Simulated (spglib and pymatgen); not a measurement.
A powder of La(MgSi)₂ is tetragonal.

Simulated powder pattern, Fe Kα, λ = 1.93735 Å (kinematic, ideal powder, no thermal factors, no anomalous dispersion; the 18 strongest lines at most, above 1 %, up to 2θ = 90°):

| 2θ (°) | I/Imax (%) |
|---|---|
| 19.18 | 42 |
| 25.94 | 22 |
| 32.46 | 63 |
| 37.01 | 33 |
| 38.93 | 14 |
| 42.01 | 100 |
| 47.37 | 56 |
| 53.34 | 36 |
| 57.21 | 10 |
| 60.24 | 5.2 |
| 63.84 | 20 |
| 66.44 | 21 |
| 67.97 | 12 |
| 72.61 | 9.8 |
| 74.08 | 31 |
| 78.80 | 12 |
| 87.83 | 4.5 |
| 89.37 | 4.5 |

Index the lines and give the lattice centring and cell parameters.

Centring P, a = b = 4.316 Å, c = 5.814 Å, α = β = γ = 90.00°. Lines: 19.18° (001), 25.94° (100), 32.46° (101), 37.01° (110), 38.93° (002), 42.01° (111), 47.37° (102), 53.34° (200), 57.21° (201), 60.24° (210), 63.84° (211), 66.44° (103), 67.97° (202), 72.61° (113), 74.08° (212), 78.80° (220), 87.83° (301), 89.37° (104). The structure behind the pattern has space group P4/mmm (No. 123); the lines alone need not fix it.

Coordinates from mp-1206521 of the Materials Project (computed, not measured). Worked out with spglib and pymatgen to 0.01 Å.
